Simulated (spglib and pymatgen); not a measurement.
Space group P6₃/mmc (No. 194); a = 4.5918 Å, b = 4.5918 Å, c = 8.5193 Å, α = 90.00°, β = 90.00°, γ = 120.00°

```
atom  site  symmetry       x       y       z
----  ----  --------  ------  ------  ------
Ce      2c      -6m2  0.3333  0.6667  0.2500
Mg      2a      -3m.  0.0000  0.0000  0.0000
Cu      4f       3m.  0.6667  0.3333  0.0836
```

Generate every atomic position in the conventional cell.

8 atoms, in fractional coordinates:

```json
[
 {"atom": "Ce", "x": "0.3333", "y": "0.6667", "z": "0.2500"},
 {"atom": "Ce", "x": "0.6667", "y": "0.3333", "z": "0.7500"},
 {"atom": "Mg", "x": "0.0000", "y": "0.0000", "z": "0.0000"},
 {"atom": "Mg", "x": "0.0000", "y": "0.0000", "z": "0.5000"},
 {"atom": "Cu", "x": "0.3333", "y": "0.6667", "z": "0.5836"},
 {"atom": "Cu", "x": "0.3333", "y": "0.6667", "z": "0.9164"},
 {"atom": "Cu", "x": "0.6667", "y": "0.3333", "z": "0.0836"},
 {"atom": "Cu", "x": "0.6667", "y": "0.3333", "z": "0.4164"}
]
```

Structure: Materials Project mp-22237, relaxed with DFT. Worked out with spglib and pymatgen to 0.01 Å.
